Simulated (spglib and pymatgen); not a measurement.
**Ti₉Se₂ in Pbam**

Space group Pbam (No. 55); a = 6.801 Å, b = 15.405 Å, c = 3.480 Å, α = β = γ = 90.00°

| atom | site | symmetry | x | y | z |
|---|---|---|---|---|---|
| Ti | 4g | ..m | 0.2805 | 0.2909 | 0.0000 |
| Ti | 4h | ..m | 0.0964 | 0.1394 | 0.5000 |
| Ti | 4g | ..m | 0.3904 | 0.0766 | 0.0000 |
| Ti | 4h | ..m | 0.2225 | 0.4439 | 0.5000 |
| Ti | 2a | ..2/m | 0.0000 | 0.0000 | 0.0000 |
| Se | 4h | ..m | 0.4819 | 0.1967 | 0.5000 |

Task: Generate every atomic position in the conventional cell.

Result: 22 atoms, in fractional coordinates:

| atom | x | y | z |
|---|---|---|---|
| Ti | 0.2195 | 0.7909 | 0.0000 |
| Ti | 0.2805 | 0.2909 | 0.0000 |
| Ti | 0.7195 | 0.7091 | 0.0000 |
| Ti | 0.7805 | 0.2091 | 0.0000 |
| Ti | 0.0964 | 0.1394 | 0.5000 |
| Ti | 0.4036 | 0.6394 | 0.5000 |
| Ti | 0.5964 | 0.3606 | 0.5000 |
| Ti | 0.9036 | 0.8606 | 0.5000 |
| Ti | 0.1096 | 0.5766 | 0.0000 |
| Ti | 0.3904 | 0.0766 | 0.0000 |
| Ti | 0.6096 | 0.9234 | 0.0000 |
| Ti | 0.8904 | 0.4234 | 0.0000 |
| Ti | 0.2225 | 0.4439 | 0.5000 |
| Ti | 0.2775 | 0.9439 | 0.5000 |
| Ti | 0.7225 | 0.0561 | 0.5000 |
| Ti | 0.7775 | 0.5561 | 0.5000 |
| Ti | 0.0000 | 0.0000 | 0.0000 |
| Ti | 0.5000 | 0.5000 | 0.0000 |
| Se | 0.0181 | 0.6967 | 0.5000 |
| Se | 0.4819 | 0.1967 | 0.5000 |
| Se | 0.5181 | 0.8033 | 0.5000 |
| Se | 0.9819 | 0.3033 | 0.5000 |

The structure is the DFT-relaxed one (GGA, GGA+U or r2SCAN) of Materials Project entry mp-619905. Worked out with spglib and pymatgen to 0.01 Å.
